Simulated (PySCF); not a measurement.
(Z)-1-bromo-1,2-difluoroprop-1-ene (C3H3BrF2), SMILES C/C(F)=C(\F)Br.

The structure is a stationary point at B3LYP-D3(BJ)/def2-SVP.

Two levels are set side by side: PBE/def2-TZVP (PySCF) and HF/def2-TZVP (PySCF). Same geometry, gas phase. Differences are taken from unrounded values.

```
quantity                       PBE
---------------------------  -----
orbital gap (eV)              4.63
highest occupied level (eV)  -5.79
lowest empty level (eV)      -1.15
dipole moment (D)             1.64
mean polarisability (bohr³)   60.1
```

### Question
These are the PBE values. What does HF give? (An estimate is asked for; the answer gives what the named calculation found.)

### Answer

```csv
quantity,HF,PBE minus HF
orbital gap (eV),13.57,-8.93
highest occupied level (eV),-9.81,4.02
lowest empty level (eV),3.76,-4.91
dipole moment (D),1.88,-0.24
mean polarisability (bohr³),55.2,4.8
```

Without exact exchange PBE keeps part of each electron's self-repulsion, which lifts occupied levels and narrows the gap. Loosely held outer electrons make PBE densities more polarisable. Differences between two approximate levels are no errors against the true value.

Rough cost on one machine, each run with all the roots and properties that it gave: HF against PBE about 1/2.
